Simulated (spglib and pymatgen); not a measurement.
Space group P-3m1 (No. 164); a = b = 4.3196 Å, c = 6.9988 Å, α = β = 90.00°, γ = 120.00°

| atom | site | symmetry | x | y | z |
|---|---|---|---|---|---|
| Tm | 1a | -3m. | 0.0000 | 0.0000 | 0.0000 |
| Ag | 1b | -3m. | 0.0000 | 0.0000 | 0.5000 |
| Te | 2d | 3m. | 0.3333 | 0.6667 | 0.2514 |

### Question
Compute the powder pattern for Cu Kα radiation (λ = 1.54184 Å).

### Answer
Simulated powder pattern, Cu Kα, λ = 1.54184 Å (kinematic, ideal powder, no thermal factors, no anomalous dispersion; the 30 strongest lines at most, above 1 %, up to 2θ = 90°):

```tsv
2θ (°)	d (Å)	I/Imax (%)	hkl
12.65	6.999	3.0	(0001)
23.79	3.741	21	(1 0 -1 0)
27.03	3.299	59	(0 1 -1 1)+(1 0 -1 1)
35.12	2.556	100	(1 0 -1 2)+(0 1 -1 2)
41.82	2.160	52	(1 1 -2 0)
43.87	2.064	1.1	(1 1 -2 1)
45.84	1.980	14	(1 0 -1 3)+(0 1 -1 3)
48.68	1.870	3.1	(2 0 -2 0)
50.51	1.807	10	(2 0 -2 1)+(0 2 -2 1)
52.28	1.750	9.0	(0004)
55.72	1.650	26	(0 2 -2 2)+(2 0 -2 2)
58.21	1.585	4.3	(0 1 -1 4)+(1 0 -1 4)
63.78	1.459	5.1	(0 2 -2 3)+(2 0 -2 3)
66.08	1.414	2.5	(2 1 -3 0)
67.59	1.386	8.7	(1 2 -3 1)+(2 1 -3 1)
69.09	1.360	23	(1 1 -2 4)
72.04	1.311	28	(2 1 -3 2)+(1 2 -3 2)
74.22	1.278	1.7	(2 0 -2 4)+(0 2 -2 4)
76.37	1.247	8.7	(3 0 -3 0)
79.22	1.209	5.6	(2 1 -3 3)+(1 2 -3 3)
86.93	1.121	2.3	(2 0 -2 5)+(0 2 -2 5)
87.62	1.114	7.4	(1 0 -1 6)+(0 1 -1 6)
89.02	1.100	2.5	(1 2 -3 4)+(2 1 -3 4)
```

The structure is the DFT-relaxed one (GGA, GGA+U or r2SCAN) of Materials Project entry mp-12953. Analysis: spglib and pymatgen, 0.01 Å.
